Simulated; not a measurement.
Worked example: self-consistent single point of a (100) slab of AgCl (cut from a parent of space group no. 225; 4 atoms in the cell) in the unnamed code.

Computed with PBE (plane waves, PAW; the unnamed code).

The change in words: vacuum of 6 angstrom (first run: 12 Å). Reference geometry:
```
AgCl
1.0
    3.87605     0.00000     0.00000
   -3.87605     3.87605     0.00000
    0.00000     0.00000    14.77270
Ag Cl
2 2
Direct
  0.00000   0.00000   0.59384
  0.00000   0.50000   0.40615
  0.00000   0.00000   0.40615
  0.00000   0.50000   0.59384
```

Reference input (self-consistent single point, DFT, PBE, plane waves, default PAW files): kpoints.mp_grid.grid = 12 12 1; hamiltonian.xc = pbe; hamiltonian.pseudopotentials = {kind: paw} (the program's default PAW files); scf.occupations.method = gaussian; scf.occupations.width = 0.2 eV. This run's input differs from it in these lines:

Input for the unnamed code:
```diff
@@ -5,8 +5,8 @@
     - [-3.87604700, 3.87604700, 0.00000000]
-    - [0.00000000, 0.00000000, 14.77270000]
+    - [0.00000000, 0.00000000, 8.77268800]
   atoms:
-    - { symbol: Ag, position: [0.00000000, 0.00000000, 0.59384500] }
-    - { symbol: Ag, position: [1.00000000, 0.50000000, 0.40615500] }
-    - { symbol: Cl, position: [0.00000000, 0.00000000, 0.40615500] }
-    - { symbol: Cl, position: [1.00000000, 0.50000000, 0.59384500] }
+    - { symbol: Ag, position: [0.00000000, 0.00000000, 0.65803000] }
+    - { symbol: Ag, position: [0.00000000, 0.50000000, 0.34197000] }
+    - { symbol: Cl, position: [0.00000000, 0.00000000, 0.34197000] }
+    - { symbol: Cl, position: [0.00000000, 0.50000000, 0.65803000] }
 kpoints:
```

Log, with long lists cut:

```
SCF iter   1: F=—  HF=-17341.610010 eV  |F-HF|=—  |Δ(HF+E_count)|=         —  Δρ=1.02e-3  dr2=2.14e-3  ethr=1.77e-3  ⟨swp⟩=5.5  Hψ=3345  notcnv=0
all-band conjugate gradients solve this SCF's bands
preconditioner: auto → Resta (q_TF=auto, 2.337 Å⁻¹)
SCF iter   2: F=—  HF=-17341.610486 eV  |F-HF|=—  |Δ(HF+E_count)|=   4.76e-4  Δρ=4.97e-4  dr2=5.79e-4  ethr=4.11e-6  ⟨swp⟩=3.2  Hψ=2178  notcnv=0
   [... lines left out ...]
SCF iter   4: F=—  HF=-17341.610444 eV  |F-HF|=—  |Δ(HF+E_count)|=   5.40e-6  Δρ=6.84e-5  dr2=1.76e-5  ethr=1.11e-7  ⟨swp⟩=2.2  Hψ=1290  notcnv=0
SCF iter   5: F=—  HF=-17341.610441 eV  |F-HF|=—  |Δ(HF+E_count)|=   3.27e-6  Δρ=3.85e-5  dr2=3.67e-6  ethr=3.39e-8  ⟨swp⟩=2.3  Hψ=1329  notcnv=0
SCF iter   6: F=—  HF=-17341.610440 eV  |F-HF|=—  |Δ(HF+E_count)|=   1.10e-6  Δρ=1.56e-5  dr2=6.59e-7  ethr=7.05e-9  ⟨swp⟩=2.1  Hψ=1270  notcnv=0
SCF iter   7: F=-17341.610439 eV  HF=-17341.610439 eV  |F-HF|=3.25e-8  |Δ(HF+E_count)|=   3.68e-7  Δρ=4.68e-6  dr2=5.42e-8  ethr=1.92e-10  ⟨swp⟩=7.4  Hψ=4132  notcnv=0
SCF 1 converged in 7 iterations: F = -17341.610439 eV  dr2 = 5.42e-8
Free energy (F): -17341.610439 eV
Internal energy: -17341.610436 eV  (E = F + TS)
E sigma→0 (E₀):  -17341.610438 eV
Entropy (-TS):   -0.000003 eV (-0.001 meV/atom)
Fermi energy:    3.985419 eV
--- Forces (eV/Å), atoms counted from 1 ---
  atom   1  Ag     0.00000000     0.00000000    -0.04139326
  atom   2  Ag     0.00000000     0.00000000     0.04139326
  atom   3  Cl     0.00000000     0.00000000    -0.28917878
  atom   4  Cl     0.00000000     0.00000000     0.28917878
--- Stress (GPa, compression-positive) ---
       -0.550014       0.000000       0.000000
        0.000000      -0.550014       0.000000
        0.000000       0.000000       0.444992
  P = ⅓ Tr σ = -0.2183 GPa (-2.183 kbar)
  The stress holds the Pulay correction. Without it, at fixed plane waves, as pw.x and ABINIT print it: P = -0.2429 GPa
```

The run converged in 7 iterations. Against the reference run the free energy goes down by 7.1 meV/atom, the largest force goes from 0.298 to 0.289 eV/Å and the gap on the mesh goes from 1.171 to 1.058 eV.

The starting cell comes from a database of computed structures (which also holds hypothetical and non-ambient phases and stackings), without a prior relaxation at this level. The slab is cut from that crystal, and its faces are unrelaxed. Its lattice was rescaled in the plane by a random factor within 2.5 % of one. Spin polarisation is off, though cut faces can carry moments; a gap of a slab can lie between surface states.
